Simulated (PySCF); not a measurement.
C2HF4, SMILES F[C](F)C(F)F (connectivity only; charge and spin as stated), charge +1, multiplicity 1.

Geometry: PBE-D3(BJ)/def2-SVP. The multiplicity is an assumed one; other spin states were not compared. The isomer is the one that the SMILES or the coordinates give; other isomers of the formula were not compared. The values are those of a single conformer.

The numbers are results of PBE-D3(BJ)/def2-SVP run with PySCF 2.14.0, not measurements.

No scaling factor is applied to the harmonic values.

```
mode  ν (cm⁻¹)  IR (km/mol)  moving atoms (share of kinetic energy)
----  --------  -----------  --------------------------------------
1           34          0.9                                  F 97 %
2          194          4.7                                  F 95 %
3          240         10.1                          F 63 %, C 31 %
4          399          8.8                          F 57 %, C 36 %
5          472          0.0                          F 80 %, C 18 %
6          563         20.6                          F 78 %, C 18 %
7          735         11.0                          F 72 %, C 27 %
8          833         10.2                          C 80 %, F 17 %
9         1146        102.2                  C 48 %, F 41 %, H 11 %
10        1195        120.7                  H 42 %, C 29 %, F 29 %
11        1277         58.4                          H 69 %, C 27 %
12        1312         69.8                          H 51 %, C 43 %
13        1447        139.1                          C 68 %, F 29 %
14        1576        311.6                          C 72 %, F 27 %
15        2848         57.5                                  H 93 %
```
